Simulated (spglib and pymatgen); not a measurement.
```
CELL_PARAMETERS angstrom
     -2.04338     2.04338     4.94990
      2.04338    -2.04338     4.94990
      2.04338     2.04338    -4.94990
ATOMIC_POSITIONS crystal
  Ho 0.00000 0.00000 0.00000
  P  0.38938 0.38938 0.00000
  P  0.61062 0.61062 0.00000
  Pd 0.75000 0.25000 0.50000
  Pd 0.25000 0.75000 0.50000
```

**Question.** Give the reciprocal lattice vectors (with 2π) and the volume of the Brillouin zone.

**Answer.** rows in 1/Å:
```
0.0000  1.5374  0.6347
1.5374  0.0000  0.6347
1.5374  1.5374  0.0000
```

Zone volume 3.000 Å⁻³.

**Question.** Reduce the Γ-centred 16×16×16 Monkhorst–Pack mesh by symmetry and time reversal: how many points are left?

**Answer.** 349 of 4096.

Structure: Materials Project mp-1207099, relaxed with DFT. (spglib and pymatgen; tolerance 0.01 Å.)
